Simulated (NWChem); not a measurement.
# C$_{2}$H$_{8}$BNO; SMILES CNBOC

```xyz
13

B      0.8010     0.0284     0.0000
H      1.9445    -0.3690     0.0000
N     -0.2583    -0.8957     0.0000
C     -0.1209    -2.3289     0.0000
H     -1.2178    -0.5694     0.0000
H     -0.5784    -2.7949    -0.8905
H     -0.5784    -2.7949     0.8905
H      0.9457    -2.5925     0.0000
O      0.6191     1.3832     0.0000
C     -0.6528     1.9585     0.0000
H     -1.2379     1.6757     0.8954
H     -0.5473     3.0535     0.0000
H     -1.2379     1.6757    -0.8954
```
Atoms are numbered in this order, from 1.

Results from NWChem. Geometry: optimised at PBE0/def2-SVP. No frequency run checked for a minimum. Level SCAN/def2-SVP: energy and gradient on several grids; changes count from the extra-fine grid, which is no exact limit either.

| grid | size of the energy change (μHa) | largest change of a gradient component (μHa/bohr) | time, medium = 1 (rough) |
|---|---|---|---|
| xcoarse | 10000 | 6000 | about 1 |
| coarse | 6000 | 1000 | about 1 |
| medium | 5000 | 1000 | about 1 |
| fine | 1000 | 500 | about 1 |
| xfine | < 10 | < 30 | 2 |
